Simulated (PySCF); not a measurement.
Gas-phase reaction: TiCl₄ + NH + 2 H → TiCl₄.NH₃

Method: PySCF energies plus ideal-gas RRHO corrections (1 bar). † marks an energy on the PBE0/def2-TZVP geometry and frequencies; other levels use their own. MP2 freezes the core. 6-31G* has spherical d functions here. Open shells (unrestricted): NH (multiplicity 3), H (multiplicity 2); the rest are closed-shell singlets. B3LYP is the form with VWN-RPA correlation. Adducts (TiCl₄.NH₃) have no counterpoise correction, and HF, PBE, BLYP, B3LYP and PBE0 lack dispersion. TiCl₄.NH₃: computed as isolated molecules; such fragments, hydroxides, amides, oligomers or adducts are transient or little studied in the gas. MP2 isn't extrapolated to the basis-set limit; its ΔH°(298 K) is -860.2 kJ in def2-SVP and -888.1 kJ in def2-TZVPP. The harmonic model lacks anharmonicity and excited electronic states, which grow with temperature; levels with a mode under 35 cm⁻¹ are left out. Soft modes under 120 cm⁻¹ make the harmonic entropy rough for TiCl₄, TiCl₄.NH₃.

ΔH° and ΔS° at 298 K: B3LYP/6-31G* -882 kJ, -354 J/K; HF/def2-TZVP† -609 kJ, -352 J/K; M06-2X/def2-TZVP† -903 kJ, -352 J/K; MP2/def2-SVP† -860 kJ, -352 J/K; MP2/def2-TZVPP† -888 kJ, -352 J/K.

Question: With the heat capacities included, give log10 K (1 bar) at 1000, 1200, 1400, 1600, 2000 K from B3LYP/6-31G*, HF/def2-TZVP†, M06-2X/def2-TZVP†, MP2/def2-SVP†, MP2/def2-TZVPP†.

Answer: 
| T (K) | B3LYP/6-31G* | HF/def2-TZVP† | M06-2X/def2-TZVP† | MP2/def2-SVP† | MP2/def2-TZVPP† |
|---|---|---|---|---|---|
| 1000 | 27.0 | 12.9 | 28.2 | 26.0 | 27.5 |
| 1200 | 19.3 | 7.5 | 20.3 | 18.4 | 19.7 |
| 1400 | 13.7 | 3.7 | 14.6 | 13.0 | 14.1 |
| 1600 | 9.6 | 0.8 | 10.4 | 9.0 | 9.9 |
| 2000 | 3.8 | -3.2 | 4.4 | 3.3 | 4.1 |
